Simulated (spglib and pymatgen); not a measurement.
A powder of LiNbO₃ is trigonal.

Simulated powder pattern, Mo Kα, λ = 0.71073 Å (kinematic, ideal powder, no thermal factors, no anomalous dispersion; the 18 strongest lines at most, above 1 %, up to 2θ = 45°):

| 2θ (°) | I/Imax (%) |
|---|---|
| 8.41 | 93 |
| 9.34 | 100 |
| 10.53 | 19 |
| 14.34 | 69 |
| 15.46 | 47 |
| 17.62 | 90 |
| 21.15 | 32 |
| 21.66 | 23 |
| 22.96 | 40 |
| 23.88 | 16 |
| 26.30 | 31 |
| 26.72 | 17 |
| 26.94 | 30 |
| 28.27 | 21 |
| 29.72 | 11 |
| 31.01 | 18 |
| 32.38 | 14 |
| 42.60 | 11 |

### Question
Assign Miller indices and find the cell.

### Answer
Centring R, a = b = 5.2849 Å, c = 14.5379 Å, α = β = 90.00°, γ = 120.00°. Lines: 8.41° (0003), 9.34° (1 0 -1 1), 10.53° (0 1 -1 2), 14.34° (1 0 -1 4), 15.46° (1 1 -2 0), 17.62° (1 1 -2 3)+(2 -1 -1 3), 21.15° (0 2 -2 4), 21.66° (1 0 -1 7), 22.96° (1 1 -2 6)+(2 -1 -1 6), 23.88° (2 1 -3 1)+(3 -1 -2 1), 26.30° (2 1 -3 4)+(3 -1 -2 4), 26.72° (0 2 -2 7), 26.94° (3 0 -3 0), 28.27° (3 0 -3 3)+(0 3 -3 3), 29.72° (1 0 -1 10), 31.01° (3 -1 -2 7)+(2 1 -3 7), 32.38° (4 -2 -2 3)+(2 2 -4 3), 42.60° (1 4 -5 3)+(4 1 -5 3). The structure behind the pattern has space group R-3, hexagonal axes (No. 148); the lines alone need not fix it.

Coordinates from mp-1078377 of the Materials Project (computed, not measured). By spglib and pymatgen, symprec 0.01 Å.
